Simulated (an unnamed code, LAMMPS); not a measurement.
# Relaxing amorphous 50SiO2-50GeO2 (mol %) (96 atoms), part 3 of 4

Wanted: the relaxed structure of amorphous 50SiO2-50GeO2 (mol %) (96 atoms) and its electronic structure.

unnamed code; Kohn-Sham DFT, PBE, PAW (set soft_2), plane waves.

The cell: 16 Si, 16 Ge and 64 O. The quench rate of 50 K/ps is many orders above laboratory rates. The network of bonds at the start is that of the classical potential that made the cell. Sampling is at Γ alone, for a cell whose shortest periodic width is 11 Å.

So far. Step 4 (Cell and atoms relaxed): The relaxation changed the energy by -77.3 meV/atom, and atoms moved by 0.33 Å r.m.s., 0.83 Å at most.

## 6. Single point at the relaxed geometry

One more single point at the end of the walk gives the fuller output and checks the residual forces.

Input file input.yaml:

```yaml
crystal:
  lattice:
    - [10.97876, -0.15559, -0.09718]
    - [-0.15559, 11.07587, -0.14592]
    - [-0.09718, -0.14592, 11.50122]
  atoms:
    - { symbol: Si, position: [0.49539, 0.23535, 0.64042] }
    - { symbol: Si, position: [0.45471, 0.15464, 0.89405] }
    - { symbol: Si, position: [0.82764, 0.11862, 0.68593] }
    - { symbol: Si, position: [0.22315, 0.96264, 0.2216] }
    - { symbol: Si, position: [0.71909, 0.88688, 0.73154] }
    - { symbol: Si, position: [0.10358, 0.84213, 0.43713] }
    - { symbol: Si, position: [0.45883, 0.61063, 0.37786] }
    - { symbol: Si, position: [0.80222, 0.3102, 0.89996] }
    - { symbol: Si, position: [0.09515, 0.75642, 0.98327] }
    - { symbol: Si, position: [0.03275, 0.36129, 0.02084] }
    - { symbol: Si, position: [0.71729, 0.70868, 0.13759] }
    - { symbol: Si, position: [0.61561, 0.4746, 0.7678] }
    - { symbol: Si, position: [0.08241, 0.46094, 0.62512] }
    - { symbol: Si, position: [0.85686, 0.33678, 0.51694] }
    - { symbol: Si, position: [0.85093, 0.8921, 0.978] }
    - { symbol: Si, position: [0.53105, 0.5086, 0.13182] }
    - { symbol: Ge, position: [0.09705, 0.98452, 0.66944] }
    - { symbol: Ge, position: [0.6759, 0.53781, 0.52869] }
    - { symbol: Ge, position: [0.20524, 0.22969, 0.62904] }
    - { symbol: Ge, position: [0.05214, 0.23572, 0.37065] }
    - { symbol: Ge, position: [0.55143, 0.15677, 0.37214] }
    - { symbol: Ge, position: [0.64218, 0.23282, 0.1079] }
    - { symbol: Ge, position: [0.81591, 0.79051, 0.50017] }
    - { symbol: Ge, position: [0.30158, 0.22958, 0.26682] }
    - { symbol: Ge, position: [0.17359, 0.58461, 0.41241] }
    - { symbol: Ge, position: [0.5872, 0.86356, 0.34982] }
    - { symbol: Ge, position: [0.99734, 0.08913, 0.13193] }
    - { symbol: Ge, position: [0.17607, 0.7058, 0.7583] }
    - { symbol: Ge, position: [0.31916, 0.36118, 0.01894] }
    - { symbol: Ge, position: [0.47953, 0.72478, 0.81577] }
    - { symbol: Ge, position: [0.35735, 0.90304, 0.99906] }
    - { symbol: Ge, position: [0.98205, 0.59543, 0.18381] }
    - { symbol: O, position: [0.76633, 0.64372, 0.45437] }
    - { symbol: O, position: [0.76839, 0.78661, 0.03241] }
    - { symbol: O, position: [0.98345, 0.11464, 0.28419] }
    - { symbol: O, position: [0.17078, 0.40379, 0.98523] }
    - { symbol: O, position: [0.57212, 0.18193, 0.52711] }
    - { symbol: O, position: [0.58072, 0.3739, 0.12751] }
    - { symbol: O, position: [0.83187, 0.64351, 0.20204] }
    - { symbol: O, position: [0.93752, 0.42469, 0.60763] }
    - { symbol: O, position: [0.10724, 0.84582, 0.7368] }
    - { symbol: O, position: [0.77897, 0.25994, 0.03239] }
    - { symbol: O, position: [0.09441, 0.59892, 0.67045] }
    - { symbol: O, position: [0.83361, 0.20476, 0.57318] }
    - { symbol: O, position: [0.10398, 0.19425, 0.50996] }
    - { symbol: O, position: [0.15291, 0.45852, 0.49996] }
    - { symbol: O, position: [0.65869, 0.17448, 0.25141] }
    - { symbol: O, position: [0.03898, 0.22104, 0.06043] }
    - { symbol: O, position: [0.0429, 0.58534, 0.32382] }
    - { symbol: O, position: [0.9526, 0.04298, 0.69699] }
    - { symbol: O, position: [0.92576, 0.32608, 0.39252] }
    - { symbol: O, position: [0.77796, 0.92176, 0.85936] }
    - { symbol: O, position: [0.26063, 0.08088, 0.30363] }
    - { symbol: O, position: [0.17493, 0.72575, 0.48719] }
    - { symbol: O, position: [0.39594, 0.49785, 0.06606] }
    - { symbol: O, position: [0.11607, 0.64698, 0.88861] }
    - { symbol: O, position: [0.8131, 0.80428, 0.65365] }
    - { symbol: O, position: [0.3367, 0.71444, 0.73817] }
    - { symbol: O, position: [0.15986, 0.86633, 0.30845] }
    - { symbol: O, position: [0.80341, 0.20216, 0.80183] }
    - { symbol: O, position: [0.55931, 0.14675, 0.99827] }
    - { symbol: O, position: [0.71073, 0.89463, 0.44687] }
    - { symbol: O, position: [0.51053, 0.0017, 0.34868] }
    - { symbol: O, position: [0.54682, 0.36946, 0.68582] }
    - { symbol: O, position: [0.58555, 0.81546, 0.73754] }
    - { symbol: O, position: [0.19857, 0.10259, 0.71938] }
    - { symbol: O, position: [0.98167, 0.83862, 0.94799] }
    - { symbol: O, position: [0.32834, 0.24142, 0.11794] }
    - { symbol: O, position: [0.17148, 0.31452, 0.29797] }
    - { symbol: O, position: [0.36817, 0.03411, 0.91565] }
    - { symbol: O, position: [0.647, 0.80536, 0.21987] }
    - { symbol: O, position: [0.31742, 0.56827, 0.35274] }
    - { symbol: O, position: [0.12488, 0.99613, 0.11931] }
    - { symbol: O, position: [0.38491, 0.28542, 0.89918] }
    - { symbol: O, position: [0.15087, 0.35942, 0.7026] }
    - { symbol: O, position: [0.7006, 0.55371, 0.68004] }
    - { symbol: O, position: [0.98121, 0.44828, 0.1245] }
    - { symbol: O, position: [0.4734, 0.75815, 0.39108] }
    [... 12 atom lines left out ...]
    - { symbol: O, position: [0.69944, 0.40915, 0.86598] }
    - { symbol: O, position: [0.43804, 0.26449, 0.34332] }
    - { symbol: O, position: [0.52784, 0.55483, 0.26669] }
    - { symbol: O, position: [0.95524, 0.81979, 0.432] }
    - { symbol: O, position: [0.5241, 0.57203, 0.8294] }
    - { symbol: O, position: [0.62478, 0.60654, 0.0756] }
kpoints:
  mp_grid: { grid: [1, 1, 1] }
hamiltonian:
  xc: pbe
scf:
  occupations: { method: fermi_dirac, width: 0.025 }
output:
  forces: true
  stress: true
  populations: true
  dos:
    method: { smearing: { sigma: 0.08 } }
    de: 0.05
    projected: { site_lists: { Ge: [Ge], O: [O], Si: [Si] } }
  eigenvalues: true
  write_density: true
  write_potential: true
  volumetric_format: npy
```

On the command line:

```console
$ dft run input.yaml --threads 4 --pin off --max-ram 8192MiB --backend cpu --events-out ev --progress --plain --runs-dir out
```

Numbers of over 12 decimals in the logs are rounded to 6 here.

Log:

```text
[...]
Crystal: 96 atoms, lattice volume = 1397.919 Å³
Basis set: ecut = 420 eV, 27377 PW (Γ), exchange–correlation on 150×150×160 points (8 copies of the dense FFT grid, shifted against one another)
Bands: 432, of which v1, the nominal top of the filled ones, is band 336 counted from 1 (335 counted from 0)
Symmetry: 1 space group operations
[...]
k-points: 1
[...]
SCF iter   1: F=—  HF=-115252.227633 eV  |F-HF|=—  |Δ(HF+E_count)|=         —  Δρ=2.23e-3  dr2=7.89e-2  ethr=1.77e-3  ⟨swp⟩=5.0  Hψ=1734  notcnv=0  defer=75
[...]
SCF iter   9: F=-115252.238480 eV  HF=-115252.238480 eV  |F-HF|=6.26e-10  |Δ(HF+E_count)|=  8.15e-10  Δρ=1.87e-6  dr2=4.73e-8  ethr=1.49e-11  ⟨swp⟩=15.0  Hψ=3613  notcnv=0
SCF 1 converged in 9 iterations: F = -115252.238480 eV  dr2 = 4.73e-8
[...]
WARN: The input density's exchange-correlation potential varies sharply where the density is thin. Do not read a vacuum level from v_tot or v_xc, or from such a field of the output density. On a cell that repeats whose density bears no net charge and no dipole along the vacuum's axis use v_es (v_loc + v_h of the components); [...]
SCF converged after 9 iterations
Free energy (F): -115252.238480 eV
[...]
Internal energy: -115252.238480 eV  (E = F + TS)
E sigma→0 (E₀):  -115252.238480 eV
Fermi energy:    4.060979 eV
[...]
--- Forces (eV/Å), atoms counted from 1 ---
  atom   1  Si    -0.00071124     0.00090068     0.00287603
  atom   2  Si     0.00469926     0.00609557    -0.00566667
  atom   3  Si    -0.00241927     0.00506511     0.00380270
  atom   4  Si    -0.00357598     0.00652753     0.00256599
  atom   5  Si     0.00606641     0.00885458    -0.00562135
  atom   6  Si     0.00090099     0.00017898     0.00645609
  atom   7  Si    -0.00001137    -0.00324798     0.00305497
  atom   8  Si     0.00522828    -0.00273627    -0.00506282
  atom   9  Si    -0.00322666    -0.00091879     0.00469235
  atom  10  Si     0.00080038     0.00180497    -0.00567203
  atom  11  Si     0.00174271    -0.00682679     0.00200555
  atom  12  Si     0.00354572    -0.00409688    -0.00561133
  atom  13  Si    -0.00241601    -0.00116514    -0.00389467
  atom  14  Si     0.00226155     0.00498652     0.00273728
[...]
atom  95  O      0.00019608     0.00012945     0.00041763
  atom  96  O      0.00061857     0.00457144     0.00015030
  max |Σ_I F_I| component: 5.21e-5 eV/Å
--- Stress (GPa, compression-positive) ---
       -0.035684      -0.001078      -0.010920
       -0.001077      -0.028503      -0.015317
       -0.010919      -0.015316       0.001426
  P = ⅓ Tr σ = -0.0209 GPa (-0.209 kbar)
--- Band table (eV) ---
[...]
--- Löwdin populations: 96 sites ---
  site symbol       q [e]
     0     Si      2.2319
     1     Si      2.2564
     2     Si      2.2296
[...]
95      O      6.7733
  spilling = 0.008519 (of n_electrons = 672.000000)
```

It took 23 s on 4 threads of Arm Neoverse V2, shared host; peak memory 1.9 GiB.

The program notes that the exchange-correlation potential is rough where the density is thin.

Read from the output:

```
free energy                                      : -115252.2385 eV
free energy per atom                             : -1200.5442 eV/atom
SCF cycles                                       : 9
pressure                                         : -0.02092 GPa
r.m.s. force component                           : 0.00326 eV/Å
longest force                                    : 0.01212 eV/Å
Fermi energy                                     : 4.061 eV
gap (highest filled to lowest empty level) : 3.324 eV
spilling of the projection                       : 0.008519
```

Löwdin charges by element (they lack the spilled electrons, 0.060 e an atom on average):

| element | coordination | atoms | mean charge (e) | spread | least | most |
| --- | --- | --- | --- | --- | --- | --- |
| Ge | all | 16 | 1.62 | 0.0173 | 1.58 | 1.65 |
| O | all | 64 | -0.756 | 0.0215 | -0.799 | -0.714 |
| Si | all | 16 | 1.76 | 0.0121 | 1.74 | 1.79 |

Charge against the make-up of the first shell:

| Si neighbours of O | atoms | mean charge (e) |
| --- | --- | --- |
| 0 | 14 | -0.728 |
| 1 | 36 | -0.757 |
| 2 | 14 | -0.783 |

Density of states as counts of states in windows of 1 eV (from the Fermi level), total and the larger projections:

| from (eV) | to (eV) | total | O p | Ge p | Ge s |
| --- | --- | --- | --- | --- | --- |
| -14 | -11 | 0.0 | 0.0 | 0.0 | 0.0 |
| -11 | -10 | 15.8 | 9.4 | 0.2 | 3.6 |
| -10 | -9 | 15.1 | 9.4 | 0.4 | 2.3 |
| -9 | -8 | 18.7 | 12.2 | 0.8 | 1.9 |
| -8 | -7 | 15.4 | 11.0 | 1.1 | 0.5 |
| -7 | -6 | 53.4 | 40.3 | 6.6 | 0.2 |
| -6 | -5 | 15.2 | 11.6 | 1.8 | 0.1 |
| -5 | -4 | 54.6 | 45.5 | 2.3 | 0.2 |
| -4 | -3 | 77.6 | 71.1 | 1.5 | 0.2 |
| -3 | -2 | 100.0 | 96.1 | 0.9 | 0.1 |
| -2 | -1 | 18.3 | 17.9 | 0.1 | 0.0 |
| -1 | 1 | 0.0 | 0.0 | 0.0 | 0.0 |
| 1 | 2 | 2.0 | 0.4 | 0.1 | 0.9 |
| 2 | 3 | 4.0 | 1.0 | 0.3 | 1.7 |
| 3 | 4 | 13.8 | 3.4 | 1.3 | 5.6 |
| 4 | 5 | 10.3 | 2.5 | 1.4 | 3.5 |

Between -26 and -14 eV lie 288 more states.

The levels nearest the highest filled one (over half full), pooled over k-points and spins:

| level less the highest filled one (eV) | occupation |
| --- | --- |
| -0.290 | 2 |
| -0.249 | 2 |
| -0.241 | 2 |
| -0.160 | 2 |
| -0.116 | 2 |
| 0 | 2 |
| 3.32 | 0 |
| 3.99 | 0 |
| 4.51 | 0 |
| 4.77 | 0 |
| 4.91 | 0 |
| 5.10 | 0 |

Electrostatic potential energy in the ab plane at fractional z = 0.124, with atoms of Si and Ge and O within 0.2 Å of it. With pseudopotentials it is smooth inside the atoms' cores, unlike the true potential.

Values in eV, 13 rows by 16 columns, each cell a mean:
```
  6  -9 -18   0   1 -18  -3   9   9  10  10  10  10   8   6   6
  9   9   7   6   4 -16  -1   9  10  10  10   9   9   8   8   9
  9   7   8   8   9   9   9   9  10   9   4  -5   0   7   8   9
 -9 -31   1  10  10  10  10  10   9   7 -15 -40 -25   4   8   7
-13 -14   6  10  10  10   9   8   6   0 -13 -21  -8   5   3  -9
-11   5   9  10  10  10   7  -4 -23 -16  -4   7   8   8   1 -16
-13   7   9   9   9   7  -4 -16 -39 -25   4   9  10   9   6 -20
-15   6   8   8   5   4   6   3 -13 -27   1   9  10  10   7 -22
  4   5   8   7   4   1   6   8  -4 -28  -8   4   9  10  10   7
  5   7   9   8  -9 -34  -1   9   4 -19 -33 -15   5   9   9   8
 -7   4   9   9   2 -10   6   9   5 -14 -26  -9   6   9   6  -2
-33  -7   7   9   9   9   9   9   8   6   4   6   9   8  -2 -30
-19 -21 -23   3   6   8   9   9   9   9   9  10  10   4  -5 -17
```
Columns run along a (11.0 Å; values clipped at the 3rd and 97th percentile), rows up along b (11.1 Å). Atoms in or near the plane, at fractional coordinates: Si at (0.72, 0.71), Si at (0.53, 0.51), Ge at (0.64, 0.23), Ge at (0.00, 0.09), O at (0.58, 0.37), O at (0.33, 0.24), O at (0.12, 0.00), O at (0.98, 0.45), O at (0.08, 0.70).

Valence density in the ab plane at fractional z = 0.124, with atoms of Si and Ge and O within 0.2 Å of it. It is the smooth field of the valence electrons, not physical close to the nuclei.

Values in e/Å³, 13 rows by 16 columns, each cell a mean:
```
 0  2  3  0  1  2  1  0  0  0  0  0  0  0  0  0
 0  0  0  0  0  2  1  0  0  0  0  0  0  0  0  0
 0  0  0  0  0  0  0  0  0  0  0  0  0  0  0  0
 2  4  1  0  0  0  0  0  0  0  0  0  0  0  0  0
 1  2  0  0  0  0  0  0  0  1  1  0  0  0  0  0
 1  0  0  0  0  0  0  0  0  1  1  0  0  0  0  1
 2  0  0  0  0  0  1  1  0  0  0  0  0  0  0  3
 2  0  0  0  0  0  0  0  1  4  1  0  0  0  0  3
 0  0  0  0  0  0  0  0  1  4  1  0  0  0  0  0
 1  0  0  0  2  5  1  0  0  2 12  1  0  0  0  0
 1  0  0  0  1  2  0  0  0  1  5  1  0  0  0  0
13  1  0  0  0  0  0  0  0  0  0  0  0  0  0  8
 3  2  3  0  0  0  0  0  0  0  0  0  0  1  1  2
```
Columns run along a (11.0 Å), rows up along b (11.1 Å). Atoms in or near the plane, at fractional coordinates: Si at (0.72, 0.71), Si at (0.53, 0.51), Ge at (0.64, 0.23), Ge at (0.00, 0.09), O at (0.58, 0.37), O at (0.33, 0.24), O at (0.12, 0.00), O at (0.98, 0.45), O at (0.08, 0.70).

Mean Löwdin charges: Ge +1.62, O -0.76, Si +1.76 e (they miss 0.85 % of the electrons, so they add up to more than the cell's charge). The charge on O changes by -0.027 e for each Si neighbour that takes the place of another kind, on average. The largest share in the top eV of filled states is O p (98 % of the projected weight), and in the lowest eV of empty states Ge s (44 % of the projected weight).

The surroundings of O92, whose charge lies farthest from its element's mean, nearest first, numbered as they follow in the input and with coordinates relative to it.

| atom | x | y | z | distance (Å) | bonds | Löwdin charge (e) |
| --- | --- | --- | --- | --- | --- | --- |
| O92 | 0.00 | 0.00 | 0.00 | 0.00 | 2 | -0.71 |
| Ge24 | -1.49 | -0.35 | -0.86 | 1.75 | 4 | 1.58 |
| Ge21 | 1.26 | -1.21 | 0.34 | 1.78 | 4 | 1.61 |
| O37 | 1.47 | -0.96 | 2.11 | 2.75 | 2 | -0.73 |
| O53 | -1.92 | -2.00 | -0.41 | 2.80 | 2 | -0.76 |
| O68 | -1.18 | -0.21 | -2.58 | 2.84 | 2 | -0.75 |
| O47 | 2.45 | -1.02 | -1.07 | 2.86 | 2 | -0.71 |
| O85 | -0.91 | -0.18 | 2.84 | 2.99 | 2 | -0.76 |
| O69 | -2.93 | 0.60 | -0.50 | 3.03 | 2 | -0.72 |
| O63 | 0.84 | -2.92 | 0.09 | 3.04 | 2 | -0.72 |

The column of bonds counts only the pairs O-Ge within 2.17 Å, O-Si within 2.08 Å; other neighbours, such as metal atoms beside each other in a compound, aren't counted, and periodic images can show an atom twice.

(Continued in part 4 of 4.)

[Logs are printed without paths, hosts, clocks, repeated set-up lines and the standing remarks that a program may print on its own settings, such as how far it seeks lower states.]

[Hosts, paths, dates, database ids (printed as entryN), source tags and the programs' standing remarks are cut or masked in the printed files.]
